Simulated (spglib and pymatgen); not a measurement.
```cif
data_Ag4F24Rb8Rh4
_chemical_formula_sum 'Rb8 Ag4 Rh4 F24'
_space_group_name_H-M_alt 'Fm-3m'
_space_group_IT_number 225
_space_group_name_Hall '-F 4 2 3'
_cell_length_a 8.84447
_cell_length_b 8.84447
_cell_length_c 8.84447
_cell_angle_alpha 90.000
_cell_angle_beta 90.000
_cell_angle_gamma 90.000
loop_
_atom_site_label
_atom_site_type_symbol
_atom_site_symmetry_multiplicity
_atom_site_Wyckoff_symbol
_atom_site_fract_x
_atom_site_fract_y
_atom_site_fract_z
_atom_site_occupancy
Rb1 Rb 8 c 0.25000 0.25000 0.25000 1
Ag1 Ag 4 b 0.50000 0.50000 0.50000 1
Rh1 Rh 4 a 0.00000 0.00000 0.00000 1
F1 F 24 e 0.00000 0.00000 0.22962 1
```

Q: With the formal charges Rb +1, Ag +1, Rh +3, F -1, give the electrostatic site potentials and the Ewald energy per formula unit.

A: Ewald energy -91.50 eV per Rb2AgRhF6 (-8829 kJ/mol). Potentials: Rb (8c) -8.73 V, Ag (4b) -12.25 V, Rh (4a) -28.61 V, F (24e) 11.24 V (zero of potential: the cell average). This is the point-charge term alone, without repulsion, polarisation or covalency.

The structure is the DFT-relaxed one (GGA, GGA+U or r2SCAN) of Materials Project entry mp-1110602. Analysis: spglib and pymatgen, 0.01 Å.
